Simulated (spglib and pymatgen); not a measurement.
This cell was written in a non-standard basis with a shifted origin.

```xyz
10
Lattice="-5.6283 -1.3171 1.2180 -2.8938 -3.9438 -3.3118 4.2504 -3.9740 1.0184" Properties=species:S:1:pos:R:3 pbc="T T T"
Ba    -2.3682    -2.3560     0.8534
In     0.7850    -3.6769    -0.3289
Nb    -2.7871    -3.6618    -2.4940
O     -0.2809    -4.3675     1.4248
O     -3.7774    -4.3034    -0.8647
O     -1.0667    -3.6691    -1.4513
O      2.6367    -3.6847     0.7934
O      1.1366    -5.7291    -0.9233
O      0.4334    -1.6247     0.2655
Sr    -1.6900    -6.3149    -0.2933
```

**Question.** Determine the space group and list the independent atoms.

**Answer.** Cubic, point group -43m, Pearson symbol cF40; the primitive cell holds 10 atoms. Sites, in one of the equivalent choices of origin:

Space group F-43m (No. 216); a = 8.3541 Å, b = 8.3541 Å, c = 8.3541 Å, α = 90.00°, β = 90.00°, γ = 90.00°

```csv
atom,site,symmetry,x,y,z
Ba,4d,-43m,0.7500,0.7500,0.7500
Sr,4c,-43m,0.2500,0.2500,0.2500
Nb,4b,-43m,0.5000,0.5000,0.5000
In,4a,-43m,0.0000,0.0000,0.0000
O,24f,2.mm,0.0000,0.0000,0.2592
```

Structure: Materials Project mp-1516590, relaxed with DFT. (spglib and pymatgen; tolerance 0.01 Å.)
